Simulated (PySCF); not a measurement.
Gas-phase reaction: 2 SnCl₄ + C₄H₁₀ (isobutane) ⇌ 2 SnHCl₃ + 2 Cl + 4 CH₂

Energies from PySCF (xtb for GFN2), thermal terms from the rigid-rotor harmonic-oscillator model, ideal gas at 1 bar. † marks an energy on the PBE0/def2-TZVP geometry and frequencies; other levels use their own. MP2 freezes the core. Open shells (unrestricted): Cl (multiplicity 2, electronic degeneracy 6), CH₂ (multiplicity 3); the rest are closed-shell singlets. GFN2 has no spin-polarisation term. Spin-orbit splitting is ignored; it lowers the true energy and changes the entropy of Cl. Sn: scalar-relativistic def2 core potential, no spin-orbit coupling. SnHCl₃: computed as isolated molecules; such fragments, hydroxides, amides, oligomers or adducts are transient or little studied in the gas. MP2 isn't extrapolated to the basis-set limit; its ΔH°(298 K) is 2194.9 kJ in def2-SVP and 2275.1 kJ in def2-TZVPP. The harmonic model lacks anharmonicity and excited electronic states, which grow with temperature; levels with a mode under 35 cm⁻¹ are left out. Internal rotation in C₄H₁₀ (isobutane) is treated as a harmonic vibration of one conformer, which makes the entropy rough. Soft modes under 120 cm⁻¹ make the harmonic entropy rough for SnCl₄, SnHCl₃.

ΔH° and ΔS° at 298 K: BLYP/def2-TZVP† 2138 kJ, 780 J/K; GFN2-xTB 2846 kJ, 770 J/K; M06-2X/def2-TZVP† 2233 kJ, 780 J/K; MP2/def2-TZVPP† 2275 kJ, 780 J/K; PBE0/def2-TZVP 2212 kJ, 780 J/K; r2SCAN/def2-TZVP† 2158 kJ, 780 J/K.

**Question.** With the heat capacities included, give log10 K (1 bar) at 800, 1000, 1200, 1600, 1800 K from BLYP/def2-TZVP†, GFN2-xTB, M06-2X/def2-TZVP†, MP2/def2-TZVPP†, PBE0/def2-TZVP, r2SCAN/def2-TZVP†.

**Answer.** 
```tsv
T (K)	BLYP/def2-TZVP†	GFN2-xTB	M06-2X/def2-TZVP†	MP2/def2-TZVPP†	PBE0/def2-TZVP	r2SCAN/def2-TZVP†
800	-98.1	-144.8	-104.3	-107.1	-103.0	-99.4
1000	-70.1	-107.4	-75.0	-77.2	-73.9	-71.1
1200	-51.4	-82.5	-55.5	-57.4	-54.6	-52.3
1600	-28.2	-51.5	-31.3	-32.7	-30.6	-28.8
1800	-20.5	-41.2	-23.3	-24.5	-22.6	-21.1
```
